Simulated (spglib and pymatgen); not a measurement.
# CsAg(NO$_{3}$)$_{2}$ in C2/m

Space group C2/m (No. 12); a = 20.848 Å, b = 5.762 Å, c = 5.592 Å, α = γ = 90.00°, β = 93.29°

| atom | site | symmetry | x | y | z |
|---|---|---|---|---|---|
| Cs | 4i | m | 0.0903 | 0.5000 | 0.2697 |
| Ag | 4i | m | 0.1797 | 0.0000 | 0.8117 |
| N | 4i | m | 0.2403 | 0.0000 | 0.3192 |
| N | 4i | m | 0.0399 | 0.0000 | 0.7601 |
| O | 4i | m | 0.2786 | 0.0000 | 0.1510 |
| O | 4i | m | 0.1801 | 0.0000 | 0.2725 |
| O | 8j | 1 | 0.4287 | 0.3091 | 0.2314 |
| O | 4i | m | 0.0201 | 0.0000 | 0.2559 |
| O | 4i | m | 0.2626 | 0.0000 | 0.5365 |

**Question.** List all atoms of the conventional cell.

**Answer.** 40 atoms, in fractional coordinates:

```
atom       x       y       z
----  ------  ------  ------
Cs    0.0903  0.5000  0.2697
Cs    0.4097  0.0000  0.7303
Cs    0.5903  0.0000  0.2697
Cs    0.9097  0.5000  0.7303
Ag    0.1797  0.0000  0.8117
Ag    0.3203  0.5000  0.1883
Ag    0.6797  0.5000  0.8117
Ag    0.8203  0.0000  0.1883
N     0.2403  0.0000  0.3192
N     0.2597  0.5000  0.6808
N     0.7403  0.5000  0.3192
N     0.7597  0.0000  0.6808
N     0.0399  0.0000  0.7601
N     0.4601  0.5000  0.2399
N     0.5399  0.5000  0.7601
N     0.9601  0.0000  0.2399
O     0.2214  0.5000  0.8490
O     0.2786  0.0000  0.1510
O     0.7214  0.0000  0.8490
O     0.7786  0.5000  0.1510
O     0.1801  0.0000  0.2725
O     0.3199  0.5000  0.7275
O     0.6801  0.5000  0.2725
O     0.8199  0.0000  0.7275
O     0.0713  0.1909  0.7686
O     0.0713  0.8091  0.7686
O     0.4287  0.3091  0.2314
O     0.4287  0.6909  0.2314
O     0.5713  0.3091  0.7686
O     0.5713  0.6909  0.7686
O     0.9287  0.1909  0.2314
O     0.9287  0.8091  0.2314
O     0.0201  0.0000  0.2559
O     0.4799  0.5000  0.7441
O     0.5201  0.5000  0.2559
O     0.9799  0.0000  0.7441
O     0.2374  0.5000  0.4635
O     0.2626  0.0000  0.5365
O     0.7374  0.0000  0.4635
O     0.7626  0.5000  0.5365
```

Structure: Materials Project mp-558217, relaxed with DFT. Analysis: spglib and pymatgen, 0.01 Å.
